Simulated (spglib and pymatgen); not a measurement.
Gd(SiRu)₂ in I4/mmm

Space group I4/mmm (No. 139); a = b = 4.1762 Å, c = 9.6072 Å, α = β = γ = 90.00°

```
atom  site  symmetry       x       y       z
----  ----  --------  ------  ------  ------
Gd      2a     4/mmm  0.0000  0.0000  0.0000
Si      4e       4mm  0.0000  0.0000  0.3665
Ru      4d      -4m2  0.0000  0.5000  0.2500
```

Generate every atomic position in the conventional cell.

10 atoms, in fractional coordinates:

| atom | x | y | z |
|---|---|---|---|
| Gd | 0.0000 | 0.0000 | 0.0000 |
| Gd | 0.5000 | 0.5000 | 0.5000 |
| Si | 0.0000 | 0.0000 | 0.3665 |
| Si | 0.0000 | 0.0000 | 0.6335 |
| Si | 0.5000 | 0.5000 | 0.1335 |
| Si | 0.5000 | 0.5000 | 0.8665 |
| Ru | 0.0000 | 0.5000 | 0.2500 |
| Ru | 0.0000 | 0.5000 | 0.7500 |
| Ru | 0.5000 | 0.0000 | 0.2500 |
| Ru | 0.5000 | 0.0000 | 0.7500 |

The structure is the DFT-relaxed one (GGA, GGA+U or r2SCAN) of Materials Project entry mp-569302. Worked out with spglib and pymatgen to 0.01 Å.
